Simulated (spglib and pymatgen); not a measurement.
Given:

```cif
data_O5S2Tb2Ti2
_chemical_formula_sum 'Tb2 Ti2 S2 O5'
_space_group_name_H-M_alt 'P 1'
_space_group_IT_number 1
_cell_length_a 11.83613
_cell_length_b 11.83613
_cell_length_c 11.83613
_cell_angle_alpha 161.501
_cell_angle_beta 161.501
_cell_angle_gamma 26.278
loop_
_space_group_symop_operation_xyz
  'x, y, z'
loop_
_atom_site_label
_atom_site_type_symbol
_atom_site_fract_x
_atom_site_fract_y
_atom_site_fract_z
_atom_site_occupancy
Tb1 Tb 0.83335 0.83335 0.00000 1
Tb2 Tb 0.16665 0.16665 0.00000 1
Ti1 Ti 0.42127 0.42127 0.00000 1
Ti2 Ti 0.57873 0.57873 0.00000 1
S1 S 0.29494 0.29494 0.00000 1
S2 S 0.70506 0.70506 0.00000 1
O1 O 0.90058 0.40058 0.50000 1
O2 O 0.09942 0.59942 0.50000 1
O3 O 0.40058 0.90058 0.50000 1
O4 O 0.59942 0.09942 0.50000 1
O5 O 0.50000 0.50000 0.00000 1
```

**Question.** Determine the space group and list the independent atoms.

**Answer.** Tetragonal, point group 4/mmm, Pearson symbol tI22; the primitive cell holds 11 atoms. Sites, in one of the equivalent choices of origin:

Space group I4/mmm (No. 139); a = 3.8050 Å, b = 3.8050 Å, c = 23.0526 Å, α = 90.00°, β = 90.00°, γ = 90.00°

| atom | site | symmetry | x | y | z |
|---|---|---|---|---|---|
| Tb | 4e | 4mm | 0.0000 | 0.0000 | 0.1666 |
| Ti | 4e | 4mm | 0.0000 | 0.0000 | 0.4213 |
| S | 4e | 4mm | 0.0000 | 0.0000 | 0.2949 |
| O | 8g | 2mm. | 0.0000 | 0.5000 | 0.0994 |
| O | 2b | 4/mmm | 0.0000 | 0.0000 | 0.5000 |

The structure is the DFT-relaxed one (GGA, GGA+U or r2SCAN) of Materials Project entry mp-10960. Analysis: spglib and pymatgen, 0.01 Å.
